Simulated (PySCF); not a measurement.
Gas-phase reaction: TiCl4.NH3 + OH → TiCl4 + NO + 2 H2

Energies from PySCF, thermal terms from the rigid-rotor harmonic-oscillator model, ideal gas at 1 bar. † marks an energy on the PBE0/def2-TZVP geometry and frequencies. CCSD(T) freezes the core. Open shells (unrestricted): OH (multiplicity 2), NO (multiplicity 2); the rest are closed-shell singlets. Spin-orbit splitting is ignored; it lowers the true energy and changes the entropy of OH, NO. B3LYP is the form with VWN-RPA correlation. Adducts (TiCl4.NH3) have no counterpoise correction, and HF, PBE, BLYP, B3LYP and PBE0 lack dispersion. TiCl4.NH3: computed as isolated molecules; such fragments, hydroxides, amides, oligomers or adducts are transient or little studied in the gas. CCSD(T) isn't extrapolated to the basis-set limit. Warning, large T1 diagnostic: TiCl4, TiCl4.NH3 (CCSD(T)/def2-SVP†).

B3LYP/def2-TZVP† gives ΔH°(298 K) = 129 kJ.

What do PBE0/def2-SVP†, ωB97M-V/def2-TZVP†, CCSD(T)/def2-SVP† give?

PBE0/def2-SVP†: 175 kJ; ωB97M-V/def2-TZVP†: 162 kJ; CCSD(T)/def2-SVP†: 150 kJ. For scale, ΔH°(298 K) is 129 kJ at this level, 162 kJ at ωB97M-V/def2-TZVP†, and runs from 87 to 237 kJ over the 19 levels computed.
